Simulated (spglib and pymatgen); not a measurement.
```cif
data_Na4Se8Tl4
_chemical_formula_sum 'Na4 Tl4 Se8'
_space_group_name_H-M_alt 'I4/mcm'
_space_group_IT_number 140
_space_group_name_Hall '-I 4 2c'
_cell_length_a 7.86466
_cell_length_b 7.86466
_cell_length_c 7.04976
_cell_angle_alpha 90.000
_cell_angle_beta 90.000
_cell_angle_gamma 90.000
loop_
_atom_site_label
_atom_site_type_symbol
_atom_site_symmetry_multiplicity
_atom_site_Wyckoff_symbol
_atom_site_fract_x
_atom_site_fract_y
_atom_site_fract_z
_atom_site_occupancy
Na1 Na 4 a 0.00000 0.00000 0.25000 1
Tl1 Tl 4 b 0.00000 0.50000 0.25000 1
Se1 Se 8 h 0.18662 0.31338 0.00000 1
```

Q: Do the factor-group analysis of the Γ-point phonons.

A: Point group 4/mmm, 8 atoms in the primitive cell, 24 modes. Γ = A1g + 2A2g + B1g + 2B2g + 3Eg + 3A2u + B1u + 4Eu. Acoustic: A2u + Eu. IR active: 2A2u + 3Eu. Raman active: A1g + B1g + 2B2g + 3Eg. Silent: 2A2g + B1u. (Labels as in phonopy's character tables, standard setting.)

Q: Can this crystal be polar, piezoelectric or chiral, and how many independent tensor components has it?

A: 
| Item | Result |
|---|---|
| Point group | 4/mmm |
| Centre of inversion | yes |
| Chiral (Sohncke) group | no |
| Spontaneous polarisation | forbidden |
| Dielectric tensor | 2 independent; non-zero ε11, ε22, ε33 |
| Piezoelectric tensor | all zero |
| Elastic tensor | 6 independent; non-zero C11, C12, C13, C22, C23, C33, C44, C55, C66 |

(Cartesian frame: a along x, b in the xy plane; Voigt indices.)

Coordinates from mp-1209957 of the Materials Project (computed, not measured). Analysis: spglib and pymatgen, 0.01 Å.
